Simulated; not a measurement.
## Ga2O3 (C2/m): the host for defect calculations

Before any defect goes in: Ga2O3 (C2/m) at rest, and how it screens a charge.

Method: plane-wave PAW DFT, r2SCAN; relaxation of the host's cell and atoms; PAW set soft_1, in the first sound run; inputs show where later runs differ.

This is a report of a sequence of runs, with most program output left out.

## 1. The structure

The structure is monoclinic, space group C2/m (No. 12). Conventional cell: a = 12.280 Å, b = 3.048 Å, c = 5.817 Å, α = 90.00°, β = 103.76°, γ = 90.00°. Nearest to Ga lie 6 O at 1.94 to 2.08 Å. Nearest to Ga lie 4 O at 1.84 to 1.87 Å. Nearest to O lie 3 Ga at 1.84 to 1.94 Å. Nearest to O lie 4 Ga at 1.87 to 2.08 Å. Nearest to O lie 3 Ga at 1.84 to 1.95 Å. Farther neighbours and most contacts between anions are not listed.

## 2. Host cell relaxation

Cell and atoms are relaxed together, until forces and stress fall under their thresholds.

Input file cell/input.yaml:

```yaml
crystal:
  lattice:
    - [6.1402367, -1.5237837, 0.0]
    - [6.1402367, 1.5237837, 0.0]
    - [-1.3841309, 0.0, 5.6503489]
  atoms:
    - { symbol: Ga, position: [0.3411617, 0.3411617, 0.68526966] }
    - { symbol: Ga, position: [0.6588383, 0.6588383, 0.31473034] }
    - { symbol: Ga, position: [0.9095256, 0.9095256, 0.205214] }
    - { symbol: Ga, position: [0.0904744, 0.0904744, 0.794786] }
    - { symbol: O, position: [0.50353087, 0.50353087, 0.74333591] }
    - { symbol: O, position: [0.49646913, 0.49646913, 0.25666409] }
    - { symbol: O, position: [0.82662894, 0.82662894, 0.43676984] }
    - { symbol: O, position: [0.17337106, 0.17337106, 0.56323016] }
    - { symbol: O, position: [0.16450498, 0.16450498, 0.10915408] }
    - { symbol: O, position: [0.83549502, 0.83549502, 0.89084592] }
basis:
  ecutwfc: 500
  xc_grid: 2
hamiltonian:
  xc: r2scan
  pseudopotentials: { kind: paw, paw: { folder: soft_1 } }
kpoints:
  mp_grid: { grid: [9, 9, 5] }
scf:
  occupations: { method: fixed }
  max_iter: 100
relax:
  f_tol: 0.005
  max_steps: 60
  cell: {}
output:
  forces: true
  stress: true
checkpoint:
  write: "../cell.run"
  compress: false
  write_wavefunctions: false
  write_every: 100000
```

Started as:

```sh
$ dft run input.yaml --threads 32 --pin off --max-ram 84787MiB --backend cuda --events-out ev --progress --plain --runs-dir out --max-vram 78GiB
```

Run time: 6.3 s. Hardware: 1 × NVIDIA GB200 with 32 threads of Arm Neoverse V2, shared host; peak memory 1 GiB; 30 s of CPU time.

Relaxation path:

```
step  energy less that of the first step (eV)  largest force component (eV/Å)  pressure (GPa)  volume (Å³)
   1                                   0.0000                          0.0742           -1.54       105.73
   2                                  -0.0038                          0.0394           -0.66       105.30
   3                                  -0.0049                          0.0065            0.03       104.99
   4                                  -0.0049                          0.0116           -0.01       105.03
   5                                  -0.0049                          0.0021            0.00       105.01
  6*                                  -0.0042                          0.0021            0.00       105.01
```

Relaxation steps marked * repeat the geometry before them on a plane-wave basis chosen anew for their cell, so energy and pressure can jump there.

The run keeps the 4 symmetry operations that it works with, so distortions that break them were not tested.

```
     cell as run  before   after  change
           a (Å)   6.326   6.312  -0.2 %
           b (Å)   6.326   6.312  -0.2 %
           c (Å)   5.817   5.808  -0.2 %
           α (°)  103.35  103.39  +0.0 %
           β (°)  103.35  103.39  +0.0 %
           γ (°)   27.87   27.86  -0.1 %
volume (Å³/atom)   10.57   10.50  -0.7 %
```

Numbers from this step:

| Quantity | Value |
| --- | --- |
| pressure | 0.003881 GPa |

The relaxation ends with a largest force component of 0.0021 eV/Å and a pressure of 0.00 GPa.

## 3. Dielectric tensors of the host

The response to a uniform electric field gives the electronic dielectric tensor.

This step: plane-wave PAW DFPT, PBEsol; dielectric tensors, Born charges and zone-centre modes of the host; PAW set soft_1.

Input file eps/input.yaml:

```yaml
crystal:
  lattice:
    - [6.1265954155, -1.5194804787, -0.0026150466]
    - [6.1265954155, 1.5194804787, -0.0026150466]
    - [-1.3834622942, 0.0, 5.6409524212]
  atoms:
    - { symbol: Ga, position: [0.3412914738, 0.3412914738, 0.6855455686] }
    - { symbol: Ga, position: [0.6587085262, 0.6587085262, 0.3144544314] }
    - { symbol: Ga, position: [0.9094760976, 0.9094760976, 0.2051927019] }
    - { symbol: Ga, position: [0.0905239024, 0.0905239024, 0.7948072981] }
    - { symbol: O, position: [0.5037459962, 0.5037459962, 0.7438036944] }
    - { symbol: O, position: [0.4962540038, 0.4962540038, 0.2561963056] }
    - { symbol: O, position: [0.8266685284, 0.8266685284, 0.4364762482] }
    - { symbol: O, position: [0.1733314716, 0.1733314716, 0.5635237518] }
    - { symbol: O, position: [0.1641900411, 0.1641900411, 0.1091184621] }
    - { symbol: O, position: [0.8358099589, 0.8358099589, 0.8908815379] }
basis:
  ecutwfc: 420
hamiltonian:
  xc: pbesol
  pseudopotentials: { kind: paw, paw: { folder: soft_1 }, xc_functional: pbe }
kpoints:
  mp_grid: { grid: [8, 8, 4] }
scf:
  occupations: { method: fixed }
  max_iter: 100
phonons:
  method: dfpt
  dielectric: true
  rigid_motions: translations
```

It took 28 s on 1 × NVIDIA GB200 with 32 threads; peak memory 5.5 GiB.

Electronic dielectric tensor:

```
4.07 0.00 0.00
0.00 4.18 0.00
0.00 0.00 4.18
```

Static dielectric tensor:

```
11.02  0.00 -0.83
 0.00 10.83  0.00
-0.83  0.00 13.62
```

The principal values of the electronic dielectric tensor are 4.07, 4.18 and 4.18. The principal values of the static dielectric tensor are 10.77, 10.83 and 13.87.

## 4. Defect free supercell relaxed in its symmetry

This cell, the one that will hold the defects, is built from the relaxed host. Its coarser k-points can move the atoms a little, so it is relaxed from the symmetric sites, as the reference for the test of stability.

This step: plane-wave PAW DFT, r2SCAN; relaxation of the defect-free supercell in its symmetry; PAW set soft_1.

System of this step: Ga2O3 (C2/m). The cell holds 120 atoms: 48 Ga and 72 O. Its edges and angles: a = 12.253 Å, b = 9.117 Å, c = 11.616 Å, α = 90.0°, β = 103.8°, γ = 90.0°.

Input file pristine.symmetric/input.yaml:

```yaml
crystal:
  lattice:
    - [12.2531908311, 0.0, -0.0052300931]
    - [0.0, 9.1168828725, 0.0]
    - [-2.7669245884, 0.0, 11.2819048424]
  atoms:
    - { symbol: Ga, position: [0.3412914738, 0.0, 0.3427727843] }
    - { symbol: Ga, position: [0.8412914738, 0.1666666667, 0.3427727843] }
    - { symbol: Ga, position: [0.1587085262, 0.1666666667, 0.1572272157] }
    - { symbol: Ga, position: [0.6587085262, 0.0, 0.1572272157] }
    - { symbol: Ga, position: [0.4094760976, 0.1666666667, 0.102596351] }
    - { symbol: Ga, position: [0.9094760976, 0.0, 0.102596351] }
    - { symbol: Ga, position: [0.0905239024, 0.0, 0.397403649] }
    - { symbol: Ga, position: [0.5905239024, 0.1666666667, 0.397403649] }
    - { symbol: O, position: [0.0037459962, 0.1666666667, 0.3719018472] }
    - { symbol: O, position: [0.5037459962, 0.0, 0.3719018472] }
    - { symbol: O, position: [0.4962540038, 0.0, 0.1280981528] }
    - { symbol: O, position: [0.9962540038, 0.1666666667, 0.1280981528] }
    - { symbol: O, position: [0.3266685284, 0.1666666667, 0.2182381241] }
    - { symbol: O, position: [0.8266685284, 0.0, 0.2182381241] }
    - { symbol: O, position: [0.1733314716, 0.0, 0.2817618759] }
    - { symbol: O, position: [0.6733314716, 0.1666666667, 0.2817618759] }
    - { symbol: O, position: [0.1641900411, 0.0, 0.054559231] }
    - { symbol: O, position: [0.6641900411, 0.1666666667, 0.054559231] }
    - { symbol: O, position: [0.3358099589, 0.1666666667, 0.445440769] }
    - { symbol: O, position: [0.8358099589, 0.0, 0.445440769] }
    - { symbol: Ga, position: [0.3412914738, 0.0, 0.8427727843] }
    - { symbol: Ga, position: [0.8412914738, 0.1666666667, 0.8427727843] }
    - { symbol: Ga, position: [0.1587085262, 0.1666666667, 0.6572272157] }
    - { symbol: Ga, position: [0.6587085262, 0.0, 0.6572272157] }
    - { symbol: Ga, position: [0.4094760976, 0.1666666667, 0.602596351] }
    - { symbol: Ga, position: [0.9094760976, 0.0, 0.602596351] }
    - { symbol: Ga, position: [0.0905239024, 0.0, 0.897403649] }
    - { symbol: Ga, position: [0.5905239024, 0.1666666667, 0.897403649] }
    - { symbol: O, position: [0.0037459962, 0.1666666667, 0.8719018472] }
    - { symbol: O, position: [0.5037459962, 0.0, 0.8719018472] }
[... 84 atom lines left out ...]
    - { symbol: O, position: [0.1733314716, 0.6666666667, 0.7817618759] }
    - { symbol: O, position: [0.6733314716, 0.8333333333, 0.7817618759] }
    - { symbol: O, position: [0.1641900411, 0.6666666667, 0.554559231] }
    - { symbol: O, position: [0.6641900411, 0.8333333333, 0.554559231] }
    - { symbol: O, position: [0.3358099589, 0.8333333333, 0.945440769] }
    - { symbol: O, position: [0.8358099589, 0.6666666667, 0.945440769] }
basis:
  ecutwfc: 500
  xc_grid: 2
hamiltonian:
  xc: r2scan
  pseudopotentials: { kind: paw, paw: { folder: soft_1 } }
kpoints:
  mp_grid: { grid: [1, 1, 1] }
scf:
  occupations: { method: fermi_dirac, width: 0.01 }
  max_iter: 100
  lower_state_search: "off"
output:
  forces: true
relax:
  f_tol: 0.015
  max_steps: 60
  escape_saddle: false
checkpoint:
  write: "../pristine.symmetric.run"
  compress: false
  write_wavefunctions: false
  write_every: 100000
```

Elapsed: 4.1 s, on 1 × NVIDIA GB200 with 32 threads; peak memory 1.4 GiB; 11 s of CPU time.

Hardly anything moved in the relaxation; the energy changed by under 0.2 meV an atom.

## 5. Defect free supercell relaxed from displaced atoms

This step: plane-wave PAW DFT, r2SCAN; relaxation of the defect-free supercell from random displacements, a test of the host's stability; PAW set soft_1.

pristine.rattled/input.yaml, as its differences from pristine.symmetric/input.yaml of step 4:

```diff
@@ -59,6 +59,6 @@
   f_tol: 0.015
-  max_steps: 60
-  escape_saddle: false
+  max_steps: 120
+  random_displacement: { amplitude: 0.06, seed: 8372 }
 checkpoint:
-  write: "../pristine.symmetric.run"
+  write: "../pristine.rattled.run"
   compress: false
```

Run time: 6.2 s. Hardware: 1 × NVIDIA GB200 with 32 threads; peak memory 1.3 GiB.

Step by step:

```
step  energy less that of the first step (eV)  largest force component (eV/Å)
   1                                   0.0000                          2.3312
   2                                  -2.5666                          1.4164
   3                                  -3.6877                          0.0248
   4                                  -3.6878                          0.0248
   5                                  -3.6892                          0.0016
```

The relaxation ends 31 meV an atom lower than the displaced start, with a largest force component of 0.0016 eV/Å.

## 6. Host on a dense mesh

This step: plane-wave PAW DFT, r2SCAN; single point of the defect-free host, a test of the k-point sampling; PAW set soft_1.

System of this step: Ga2O3 (C2/m). The structure is monoclinic, space group C2/m (No. 12). Conventional cell: a = 12.253 Å, b = 3.039 Å, c = 5.808 Å, α = 90.00°, β = 103.80°, γ = 90.00°. Ga has 6 O at 1.94 to 2.08 Å nearest. Nearest to Ga lie 4 O at 1.83 to 1.87 Å. Nearest to O lie 3 Ga at 1.84 to 1.94 Å. Nearest to O lie 4 Ga at 1.87 to 2.08 Å. O has 3 Ga at 1.83 to 1.94 Å nearest. Farther neighbours and most contacts between anions are not listed.

dense/input.yaml, as its differences from eps/input.yaml of step 3:

```diff
@@ -17,14 +17,17 @@
 basis:
-  ecutwfc: 420
+  ecutwfc: 500
+  xc_grid: 2
 hamiltonian:
-  xc: pbesol
-  pseudopotentials: { kind: paw, paw: { folder: soft_1 }, xc_functional: pbe }
+  xc: r2scan
+  pseudopotentials: { kind: paw, paw: { folder: soft_1 } }
 kpoints:
-  mp_grid: { grid: [8, 8, 4] }
+  mp_grid: { grid: [9, 9, 5] }
 scf:
-  occupations: { method: fixed }
+  occupations: { method: fermi_dirac, width: 0.01 }
   max_iter: 100
-phonons:
-  method: dfpt
-  dielectric: true
-  rigid_motions: translations
+  lower_state_search: "off"
+checkpoint:
+  write: "../dense.run"
+  compress: false
+  write_wavefunctions: false
+  write_every: 100000
```

Wall time 1.8 s (1 × NVIDIA GB200 with 32 threads); peak memory 0.92 GiB; 4.7 s of CPU time.

## 7. Defect free supercell at the zone centre

The supercell is run at the zone centre, to see how far that sampling misses the dense mesh.

System of this step: Ga2O3 (C2/m). The cell holds 120 atoms: 48 Ga and 72 O. Cell: a = 12.253 Å, b = 9.117 Å, c = 11.616 Å, α = 90.0°, β = 103.8°, γ = 90.0°.

pristine.sampling_gamma/input.yaml, as its differences from pristine.rattled/input.yaml of step 5:

```diff
@@ -55,10 +55,4 @@
   lower_state_search: "off"
-output:
-  forces: true
-relax:
-  f_tol: 0.015
-  max_steps: 120
-  random_displacement: { amplitude: 0.06, seed: 8372 }
 checkpoint:
-  write: "../pristine.rattled.run"
+  write: "../pristine.sampling_gamma.run"
   compress: false
```

It took 1.9 s on 1 × NVIDIA GB200 with 32 threads; peak memory 1.2 GiB.

## 8. Defect free supercell at the quarter point

The supercell is run at one point off the zone centre, to see how far that sampling misses the dense mesh.

pristine.sampling_quarter/input.yaml, as its differences from pristine.sampling_gamma/input.yaml of step 7:

```diff
@@ -50,3 +50,3 @@
 kpoints:
-  mp_grid: { grid: [1, 1, 1] }
+  mp_grid: { grid: [1, 1, 1], shift: [0.25, 0.25, 0.25] }
 scf:
@@ -56,3 +56,3 @@
 checkpoint:
-  write: "../pristine.sampling_gamma.run"
+  write: "../pristine.sampling_quarter.run"
   compress: false
```

Elapsed: 2 s, on 1 × NVIDIA GB200 with 32 threads; peak memory 1.4 GiB; 4.5 s of CPU time.

## 9. Outcome

```yaml
primitive_cell_vectors_lengths: 6.312, 6.312, 5.808 Å
electronic_dielectric_constant: principal values (4.07, 4.18, 4.18)
static_dielectric_constant: principal values (10.77, 10.83, 13.87)
gap_on_the_k_mesh_of_the_response_run_pbesol: 2.29 eV
supercell_relaxed_in_its_symmetry_less_the_displaced_and_relaxed_one: 0.000 eV
energy_an_atom_at_the_zone_centre_alone_less_that_on_the_dense_mesh: 0.013 eV
energy_an_atom_at_one_point_at_less_that_on_the_dense_mesh: 0.000 eV
```

In words: Step 5: The energy fell by 3.689 eV from the randomly displaced start; the atoms end within 0.005 Å of the sites as typed, once the mean shift is taken out. The displaced cell ends within 0.01 eV of the symmetric one relaxed in its symmetry, so no lower structure shows in this supercell. The k-mesh can miss the band edges, so this gap is an upper bound at this level. All at zero temperature.

[Logs are printed without paths, hosts, clocks, repeated set-up lines and the standing remarks that a program may print on its own settings, such as how far it seeks lower states.]

[Hosts, paths, dates, database ids (printed as entryN), source tags and the programs' standing remarks are cut or masked in the printed files.]

[Runs of the host that timed out are not shown.]

[For some hosts the program warned that the k-mesh of the response run may be too coarse for force constants and the static dielectric constant; such warnings are not always shown.]

[The program warned that the k-mesh of a response run behind this text may be too coarse: force constants, and the static dielectric constant and all else formed from them, are not shown converged.]
